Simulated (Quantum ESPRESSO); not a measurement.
## Effort and miss along a sweep of K_POINTS: PbF2 (P1, 3 atoms in the cell)

```yaml
crystal:
  lattice:
    - [0.00000, 2.95795, 2.95795]
    - [2.95795, 0.00000, 2.95795]
    - [2.95795, 2.95795, 0.00000]
  atoms:
    - { symbol: Pb, position: [0.00142, 0.00345, 0.99939] }
    - { symbol: F, position: [0.74306, 0.75057, 0.74835] }
    - { symbol: F, position: [0.25552, 0.24597, 0.25226] }
```

Method: PBEsol, GBRV 1.5 ultrasoft (PBESOL) pseudopotentials (plane waves; Quantum ESPRESSO 7.5).

Base settings: ecutwfc = 40 Ry; ecutrho = 200 Ry; occupations = smearing; smearing = fd; degauss = 0.0036749 Ry; potentials = {Pb: pb_pbesol_v1.uspp.F.UPF, F: f_pbesol_v1.4.uspp.F.UPF}; K_POINTS = automatic 7 7 7 0 0 0; conv_thr = 1e-09 Ry; mixing_beta = 0.7.

Misses are taken against the tightest run, automatic 11 11 11 0 0 0, which need not be fully converged itself. The energy is the free energy per atom.

The count of work is k-points × plane waves × bands × iterations; it is no time, and leaves out set-up, grids and terms that scale otherwise. Core times come from one kind of shared machine and are given to one figure; runs under 30 s give none.

The starting cell comes from a database of computed structures (which also holds hypothetical and non-ambient phases and stackings), without a prior relaxation at this level. Its atoms were displaced at random from the sites of space group no. 225.

The runs (K_POINTS): automatic 1 1 1 0 0 0 | automatic 2 2 2 0 0 0 | automatic 3 3 3 0 0 0 | automatic 4 4 4 0 0 0 | automatic 5 5 5 0 0 0 | automatic 7 7 7 0 0 0 | automatic 8 8 8 0 0 0 | automatic 9 9 9 0 0 0 | automatic 11 11 11 0 0 0.

### Question
Which is the coarsest setting among those run that, with all tighter ones, holds the energy within 10 meV/atom of the reference, and what does it save?

### Answer
automatic 3 3 3 0 0 0, off by 0.20 meV/atom; it needs 0.021 of the reference's count of work.

### Question
What does the step from automatic 2 2 2 0 0 0 to automatic 4 4 4 0 0 0 buy?

### Answer
It takes the miss in the energy from 26 to 0.10 meV/atom, for 5.0 times the count of work.

| K_POINTS | energy less reference (meV/atom) | pressure less reference (GPa) | largest difference in the force on any atom (eV/Å) | count of work / reference | core time / reference (rough) |
|---|---|---|---|---|---|
| automatic 1 1 1 0 0 0 | 184.97 | 2.61 | 0.199 | 0.0012 | – |
| automatic 2 2 2 0 0 0 | 26.48 | 0.51 | 0.015 | 0.011 | – |
| automatic 3 3 3 0 0 0 | 0.20 | 0.00 | 0.001 | 0.021 | – |
| automatic 4 4 4 0 0 0 | 0.10 | 0.00 | 0.000 | 0.055 | – |
| automatic 5 5 5 0 0 0 | 0.02 | 0.00 | 0.000 | 0.095 | – |
| automatic 7 7 7 0 0 0 | -0.02 | 0.00 | 0.000 | 0.26 | 0.4 |
| automatic 8 8 8 0 0 0 | -0.02 | 0.00 | 0.000 | 0.40 | 0.5 |
| automatic 9 9 9 0 0 0 | 0.01 | 0.00 | 0.000 | 0.55 | 0.6 |
| automatic 11 11 11 0 0 0 | 0.00 | 0.00 | 0.000 | 1.0 | 1 |
